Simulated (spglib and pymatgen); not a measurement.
# Ba₂TbTaO₆ in I4/m

Space group I4/m (No. 87); a = 6.0260 Å, b = 6.0260 Å, c = 8.5799 Å, α = 90.00°, β = 90.00°, γ = 90.00°

```tsv
atom	site	symmetry	x	y	z
Ba	4d	-4..	0.0000	0.5000	0.2500
Tb	2b	4/m..	0.0000	0.0000	0.5000
Ta	2a	4/m..	0.0000	0.0000	0.0000
O	8h	m..	0.2043	0.2649	0.0000
O	4e	4..	0.0000	0.0000	0.2348
```

Task: List all atoms of the conventional cell.

Result: 20 atoms, in fractional coordinates:

| atom | x | y | z |
|---|---|---|---|
| Ba | 0.0000 | 0.5000 | 0.2500 |
| Ba | 0.0000 | 0.5000 | 0.7500 |
| Ba | 0.5000 | 0.0000 | 0.2500 |
| Ba | 0.5000 | 0.0000 | 0.7500 |
| Tb | 0.0000 | 0.0000 | 0.5000 |
| Tb | 0.5000 | 0.5000 | 0.0000 |
| Ta | 0.0000 | 0.0000 | 0.0000 |
| Ta | 0.5000 | 0.5000 | 0.5000 |
| O | 0.2043 | 0.2649 | 0.0000 |
| O | 0.2351 | 0.7043 | 0.5000 |
| O | 0.2649 | 0.7957 | 0.0000 |
| O | 0.2957 | 0.2351 | 0.5000 |
| O | 0.7043 | 0.7649 | 0.5000 |
| O | 0.7351 | 0.2043 | 0.0000 |
| O | 0.7649 | 0.2957 | 0.5000 |
| O | 0.7957 | 0.7351 | 0.0000 |
| O | 0.0000 | 0.0000 | 0.2348 |
| O | 0.0000 | 0.0000 | 0.7652 |
| O | 0.5000 | 0.5000 | 0.2652 |
| O | 0.5000 | 0.5000 | 0.7348 |

The structure is the DFT-relaxed one (GGA, GGA+U or r2SCAN) of Materials Project entry mp-1207064. Analysis: spglib and pymatgen, 0.01 Å.
